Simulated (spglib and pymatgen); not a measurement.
Space group F-43m (No. 216); a = 10.483 Å, b = 10.483 Å, c = 10.483 Å, α = 90.00°, β = 90.00°, γ = 90.00°

```csv
atom,site,symmetry,x,y,z
Fe,4a,-43m,0.0000,0.0000,0.0000
Cu,24g,2.mm,0.0049,0.2500,0.2500
Ge,4b,-43m,0.5000,0.5000,0.5000
S,16e,.3m,0.1214,0.1214,0.1214
S,16e,.3m,0.6248,0.6248,0.6248
```

Decompose the zone-centre vibrations into irreducible representations and say which are IR or Raman active.

Point group -43m, 16 atoms in the primitive cell, 48 modes. Γ = 3A1 + 3E + 4T1 + 9T2. Acoustic: T2. IR active: 8T2. Raman active: 3A1 + 3E + 8T2. Silent: 4T1. (Labels as in phonopy's character tables, standard setting.)

The structure is the DFT-relaxed one (GGA, GGA+U or r2SCAN) of Materials Project entry mp-1225017. Worked out with spglib and pymatgen to 0.01 Å.
